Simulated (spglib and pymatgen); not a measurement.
ZnP$_{2}$: monoclinic, a = 8.8076 Å, b = 7.2561 Å, c = 7.5272 Å, α = 90.00°, β = 102.36°, γ = 90.00°.

Problem. Give the spacings of the planes (101) and (1 1 -1) and the angle between them.

Solution. d(101) = 5.078 Å, d(1 1 -1) = 4.755 Å, angle between normals 96.9°; both lie in the zone [-1 2 1].

Problem. Compute d for (0 -1 1) and (3 1 -1) and their interplanar angle.

Solution. d(0 -1 1) = 5.165 Å, d(3 1 -1) = 2.684 Å, angle between normals 112.3°; both lie in the zone [011].

Problem. Give the spacings of the planes (-1 0 1) and (323) and the angle between them.

Solution. d(-1 0 1) = 6.295 Å, d(323) = 1.534 Å, angle between normals 81.7°; both lie in the zone [-1 3 -1].

Structure: Materials Project mp-1392, relaxed with DFT. By spglib and pymatgen, symprec 0.01 Å.
